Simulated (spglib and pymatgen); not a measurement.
Space group Pnma (No. 62); a = 11.728 Å, b = 3.998 Å, c = 10.309 Å, α = β = γ = 90.00°

```csv
atom,site,symmetry,x,y,z
Sc,4c,.m.,0.0187,0.2500,0.8769
Sc,4c,.m.,0.1044,0.2500,0.5778
Sc,4c,.m.,0.2020,0.7500,0.3391
Si,4c,.m.,0.3223,0.2500,0.4848
Si,4c,.m.,0.3427,0.2500,0.2476
Si,4c,.m.,0.0454,0.2500,0.3061
Ru,4c,.m.,0.1775,0.2500,0.1093
```

Primitive lattice vectors (Å):
```
11.7285   0.0000   0.0000
 0.0000   3.9985   0.0000
 0.0000   0.0000  10.3094
```

Give the reciprocal lattice vectors (with 2π) and the volume of the Brillouin zone.

rows in 1/Å:
```
0.5357  0.0000  0.0000
0.0000  1.5714  0.0000
0.0000  0.0000  0.6095
```

Zone volume 0.5131 Å⁻³.

Reduce the Γ-centred 3×8×4 Monkhorst–Pack mesh by symmetry and time reversal: how many points are left?

30 of 96.

The structure is the DFT-relaxed one (GGA, GGA+U or r2SCAN) of Materials Project entry mp-1193608. By spglib and pymatgen, symprec 0.01 Å.
